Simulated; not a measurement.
# Step by step: formation energy of GaP (distorted zinc blende, Imm2) from the elements

Subject: the formation energy of GaP (distorted zinc blende, Imm2) from the elements. Reaction: P (black phosphorus) + Ga (Cmce) → GaP (distorted zinc blende). A negative value means that the right-hand side lies lower. The value is per atom of the solid.

GaP (distorted zinc blende, Imm2), 4 atoms in the cell, strained: lattice held at the given values. Conventional cell: a = 3.8474 Å, b = 3.8615 Å, c = 5.4410 Å, α = β = γ = 90.00°.

Setting: static, neutral cells (PAW) whose structures rest at the PBE+D3(BJ) level. The program runs with its default PAW set. Other levels take these structures. The lattices are those relaxed with PBE+D3(BJ) or held as stated, so at other levels the solids can be strained, which adds to the spread.

Total energies of the cells in eV, at zero smearing width. They compare only within one column; the weights balance every element.

```json
[
 {"cell": "GaP (distorted zinc blende)", "atoms": "4", "weight": "+2", "r2SCAN+D4": "-9101.55175", "RPBE": "-9096.74064"},
 {"cell": "P (black phosphorus)", "atoms": "4", "weight": "−1", "r2SCAN+D4": "-3037.10579", "RPBE": "-3035.41483"},
 {"cell": "Ga (Cmce)", "atoms": "4", "weight": "−1", "r2SCAN+D4": "-15161.69012", "RPBE": "-15154.31968"}
]
```

r2SCAN+D4: 2 × (-9101.55175) − (-3037.10579) − (-15161.69012) = -4.308 eV; dividing by 8 atoms gives -0.54 eV/atom.

RPBE: 2 × (-9096.74064) − (-3035.41483) − (-15154.31968) = -3.747 eV; dividing by 8 atoms gives -0.47 eV/atom.

What follows from the r2SCAN+D4 value: A formula unit of GaP has 2 atoms, so it forms with -0.5384 × 2 = -1.077 eV, or -103.9 kJ/mol at 96.485 kJ/mol per eV.
